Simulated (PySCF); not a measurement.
C₄H₆ClF, SMILES C=C(Cl)[C@H](C)F.

Geometry: ωB97X-D3(BJ)/def2-SVP. The structure was generated by enumeration; whether it is a known compound was not checked. Other conformers were not sampled.

Level of theory: PBE0/def2-TZVP run with PySCF.

The total energy is -715.73558 hartree and the highest occupied level is -7.53 eV. The lowest empty level is -0.27 eV, the orbital gap is 7.26 eV and the dipole moment comes out as 0.123 e·Å. The quadrupole, principal values (traceless, Buckingham form, about the centre of nuclear charge) comes out as -6.00, -0.46, 6.46 D·Å. The mean static polarisability comes out as 61.1 bohr³ (9.05 Å³) and the polarisability, principal values comes out as 46.1, 63.9, 73.2 bohr³.
